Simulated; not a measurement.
Job for the program: R-CCSD(T)/aug-cc-pV(D+d)Z on C3H4 (SMILES C=C=C) with ghost functions, monomers drawn apart or pushed together. Files ending in .json are basis or fitting sets from the Basis Set Exchange.

Input for the program:
```yaml
crystal:
  periodic: [false, false, false]
  atoms:
    - {symbol: C, position_ang: [0.16767524, 1.23813165, 5.40254230]}
    - {symbol: C, position_ang: [0.00999362, -0.04299224, 5.25081529]}
    - {symbol: C, position_ang: [-0.14860573, -1.32387375, 5.08906102]}
    - {symbol: H, position_ang: [0.23467824, 1.89453354, 4.54275495]}
    - {symbol: H, position_ang: [0.23611560, 1.68371475, 6.38833622]}
    - {symbol: H, position_ang: [-1.13682205, -1.76598077, 5.03302434]}
    - {symbol: H, position_ang: [0.70162004, -1.99128369, 5.00719696]}
basis:
  gaussian:
    orbitals: aug-cc-pV_D+d_Z.json
    ghost_atoms:
      - {symbol: P, position_ang: [-0.05017022, 0.25014307, 0.30958094]}
      - {symbol: H, position_ang: [0.85277266, -0.83281423, 0.44674705]}
      - {symbol: H, position_ang: [-1.19618934, -0.56251680, 0.49209668]}
      - {symbol: H, position_ang: [-0.09445201, 0.15309444, -1.10671811]}
magnetization: {spin_polarized: false}
correlation: {method: ccsd_t, electrons: outside_noble_gas}
scf: {lower_state_search: off}
```

The log:

```
WARN dft: RAYON_NUM_THREADS=1 ignored (pool sized by the plan → 1); use --threads N
Functional definition: HF
these checks for a lower state are left out or cut short: stability, starts, cluster_reference, orbital_swaps, neighbouring_geometries, increment
integrals: 0.50 GiB planned
1481 factors; integrals over basis functions are off by at most 1.2e-3 eV
mean field: 0.38 GiB planned
mean field evaluation 1: about -3150.8585 eV, gradient 2.7e1 eV
mean field evaluation 2: about -3150.8587 eV, gradient 2.7e1 eV
mean field evaluation 4: about -3153.1396 eV, gradient 2.7e0 eV
mean field evaluation 8: about -3153.1712 eV, gradient 7.3e-2 eV
mean field -3153.17126697 eV, -115.8769067651 hartree, gradient 2.7e-6 eV, S^2 0.000000; 0 other end points of the search recorded, 0 dependent functions left out
3 core orbitals not correlated
reference -3153.17126697 eV, -115.8769067651 hartree; 8, 8 occupied and 153, 153 virtual orbitals, 1481 factors
second order -11.00060094 eV of doubles, -0.00000000 eV of singles
coupled cluster: 1.46 GiB planned
cycle   1  -11.48764640 eV  change   -4.9e-1 eV  update   7.7e-2
cycle   2  -11.82463575 eV  change   -3.4e-1 eV  update   2.7e-2
cycle   3  -11.89704550 eV  change   -7.2e-2 eV  update   1.2e-2
cycle   4  -11.89751580 eV  change   -4.7e-4 eV  update   3.7e-3
cycle   5  -11.89915469 eV  change   -1.6e-3 eV  update   1.2e-3
cycle   6  -11.89928885 eV  change   -1.3e-4 eV  update   3.8e-4
cycle   7  -11.89933321 eV  change   -4.4e-5 eV  update   1.2e-4
cycle   8  -11.89938741 eV  change   -5.4e-5 eV  update   4.5e-5
cycle   9  -11.89938725 eV  change    1.6e-7 eV  update   1.3e-5
perturbative correction -0.49108493 eV, -0.0180470383 hartree
Total energy: -3165.56173915 eV, -116.3322482190 hartree
Checks for a lower state left out: stability, starts, cluster_reference, orbital_swaps, neighbouring_geometries, increment
```

The run converged.

Cost: about 40 core-seconds (a rough figure).
